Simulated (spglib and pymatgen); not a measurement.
**Cs₂VHO₄: one structure**

Data:

```xyz
16
Lattice="2.7480 -6.4036 0.0000 2.7480 6.4036 0.0000 0.0000 0.0000 9.0475" Properties=species:S:1:pos:R:3 pbc="T T T"
Cs     2.7480    -1.4833     0.4617
Cs     2.7480     1.4833     4.9854
Cs     2.7480     5.6398     3.5806
Cs     2.7480    -5.6398     8.1044
V      2.7480    -2.5102     5.6346
V      2.7480     2.5102     1.1109
H      2.7480     4.2334     6.5300
H      2.7480    -4.2334     2.0063
O      2.7480     1.6509     8.6748
O      2.7480    -1.6509     4.1510
O      4.2648    -2.1106     6.5086
O      1.2311     2.1106     1.9848
O      1.2311    -2.1106     6.5086
O      4.2648     2.1106     1.9848
O      2.7480     4.1983     0.8155
O      2.7480    -4.1983     5.3392
```

### Question
Reduce this cell to its standard setting and name the space group.

### Answer
Orthorhombic, point group mm2, Pearson symbol oS32; the primitive cell holds 16 atoms. Sites, in one of the equivalent choices of origin:

Space group Cmc2₁ (No. 36); a = 5.4959 Å, b = 12.8072 Å, c = 9.0475 Å, α = 90.00°, β = 90.00°, γ = 90.00°

```json
[
 {"atom": "Cs", "site": "4a", "symmetry": "m..", "x": "0.0000", "y": "0.6158", "z": "0.4490"},
 {"atom": "Cs", "site": "4a", "symmetry": "m..", "x": "0.0000", "y": "0.0596", "z": "0.1042"},
 {"atom": "V", "site": "4a", "symmetry": "m..", "x": "0.0000", "y": "0.3040", "z": "0.3772"},
 {"atom": "H", "site": "4a", "symmetry": "m..", "x": "0.0000", "y": "0.1695", "z": "0.7782"},
 {"atom": "O", "site": "4a", "symmetry": "m..", "x": "0.0000", "y": "0.6289", "z": "0.0412"},
 {"atom": "O", "site": "8b", "symmetry": "1", "x": "0.2760", "y": "0.3352", "z": "0.2806"},
 {"atom": "O", "site": "4a", "symmetry": "m..", "x": "0.0000", "y": "0.1722", "z": "0.4099"}
]
```

Coordinates from mp-1096946 of the Materials Project (computed, not measured). Analysis: spglib and pymatgen, 0.01 Å.
